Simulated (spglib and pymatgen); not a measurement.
Mn3InC in Pm-3m

```cif
data_CInMn3
_chemical_formula_sum 'Mn3 In1 C1'
_space_group_name_H-M_alt 'Pm-3m'
_space_group_IT_number 221
_space_group_name_Hall '-P 4 2 3'
_cell_length_a 3.94867
_cell_length_b 3.94867
_cell_length_c 3.94867
_cell_angle_alpha 90.000
_cell_angle_beta 90.000
_cell_angle_gamma 90.000
loop_
_atom_site_label
_atom_site_type_symbol
_atom_site_symmetry_multiplicity
_atom_site_Wyckoff_symbol
_atom_site_fract_x
_atom_site_fract_y
_atom_site_fract_z
_atom_site_occupancy
Mn1 Mn 3 d 0.00000 0.00000 0.50000 1
In1 In 1 b 0.50000 0.50000 0.50000 1
C1 C 1 a 0.00000 0.00000 0.00000 1
```

**Question.** Decompose the zone-centre vibrations into irreducible representations and say which are IR or Raman active.

**Answer.** Point group m-3m, 5 atoms in the primitive cell, 15 modes. Γ = 4T1u + T2u. Acoustic: T1u. IR active: 3T1u. Raman active: none. Silent: T2u. (Labels as in phonopy's character tables, standard setting.)

Coordinates from mp-1094118 of the Materials Project (computed, not measured). (spglib and pymatgen; tolerance 0.01 Å.)
